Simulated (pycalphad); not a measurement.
All values are pycalphad results on the COST 507 light-alloy database (1999) (1 atm), not direct measurements. These are 1990s assessments: newer ones move some temperatures and phases. Diffusion is slow at the low end, where real alloys seldom reach equilibrium.

**Zr-18.2Sn (wt.%): equilibrium cooling sequence**

| T (K) | phases above | phases below |
|---|---|---|
| 1890.4 | LIQUID | BCC_A2 + LIQUID |
| 1875.7 | BCC_A2 + LIQUID | BCC_A2 |
| 1812.5 | BCC_A2 | BCC_A2 + SN3ZR5 |
| 1595.6 | BCC_A2 + SN3ZR5 | BCC_A2 + SNZR4 |
| 1254.0 | BCC_A2 + SNZR4 | HCP_A3 + SNZR4 |

Changes were sought between steps of 25 K, so a narrower field can be missed.

Database names, with the compositions (at.%) that they take in these runs: SN3ZR5: Zr 62 Sn 38; SNZR4: Zr 80 Sn 20. BCC_A2 is bcc; HCP_A3 is hcp.
